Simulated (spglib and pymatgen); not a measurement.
## TlFe$_{2}$S$_{3}$ in Cmcm

Space group Cmcm (No. 63); a = 8.927 Å, b = 10.807 Å, c = 5.149 Å, α = 90.00°, β = 90.00°, γ = 90.00°

```json
[
 {"atom": "Tl", "site": "4c", "symmetry": "m2m", "x": "0.0000", "y": "0.3416", "z": "0.2500"},
 {"atom": "Fe", "site": "8e", "symmetry": "2..", "x": "0.1424", "y": "0.0000", "z": "0.0000"},
 {"atom": "S", "site": "4c", "symmetry": "m2m", "x": "0.0000", "y": "0.1123", "z": "0.7500"},
 {"atom": "S", "site": "8g", "symmetry": "..m", "x": "0.2756", "y": "0.1110", "z": "0.2500"}
]
```

All S atoms are moved by 0.15 Å along [010], the rest is kept.

Task: Give the symmetry of the changed crystal and its independent sites.

Result: Orthorhombic, point group mm2 (order 4, from 8), Pearson symbol oS24. Sites in one of the equivalent settings:

Space group Amm2 (No. 38); a = 5.1488 Å, b = 8.9273 Å, c = 10.8068 Å, α = β = γ = 90.00°

```tsv
atom	site	symmetry	x	y	z
Tl	2b	mm2	0.5000	0.5000	0.8416
Tl	2a	mm2	0.0000	0.0000	0.6584
Fe	8f	1	0.2500	0.1424	0.0000
S	2b	mm2	0.5000	0.5000	0.3738
S	2a	mm2	0.0000	0.0000	0.0984
S	4e	m..	0.5000	0.2756	0.0971
S	4d	m..	0.0000	0.2244	0.3752
```

Coordinates from mp-1103174 of the Materials Project (computed, not measured). Analysis: spglib and pymatgen, 0.01 Å.
